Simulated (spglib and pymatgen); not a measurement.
A powder of Cs2TlVF6 is cubic.

Simulated powder pattern, Mo Kα, λ = 0.71073 Å (kinematic, ideal powder, no thermal factors, no anomalous dispersion; the 18 strongest lines at most, above 1 %, up to 2θ = 45°):

| 2θ (°) | I/Imax (%) |
|---|---|
| 7.50 | 12 |
| 12.26 | 100 |
| 14.39 | 15 |
| 17.37 | 34 |
| 18.95 | 11 |
| 21.32 | 45 |
| 22.63 | 5.0 |
| 24.67 | 23 |
| 25.81 | 4.9 |
| 27.63 | 25 |
| 30.33 | 7.7 |
| 32.83 | 28 |
| 33.72 | 5.3 |
| 35.16 | 3.6 |
| 37.37 | 13 |
| 39.48 | 9.2 |
| 41.49 | 7.2 |
| 43.42 | 6.4 |

Index the lines and give the lattice centring and cell parameters.

With 1/d² = (h² + k² + l²)/a², the values of sin²θ stand in the ratios 3 : 8 : 11 : 16 : 19 : 24 : 27 : 32 : 35 : 40 : 48 : 56 : 59 : 64 : 72 : 80 : 88 : 96. Centring F, a = b = c = 9.4117 Å, α = β = γ = 90.00°. Lines: 7.50° (111), 12.26° (220), 14.39° (311), 17.37° (400), 18.95° (331), 21.32° (422), 22.63° (333)+(511), 24.67° (440), 25.81° (531), 27.63° (620), 30.33° (444), 32.83° (642), 33.72° (731)+(553), 35.16° (800), 37.37° (822)+(660), 39.48° (840), 41.49° (664), 43.42° (844). The structure behind the pattern has space group Fm-3m (No. 225); the lines alone need not fix it.

Structure: Materials Project mp-557533, relaxed with DFT. Worked out with spglib and pymatgen to 0.01 Å.
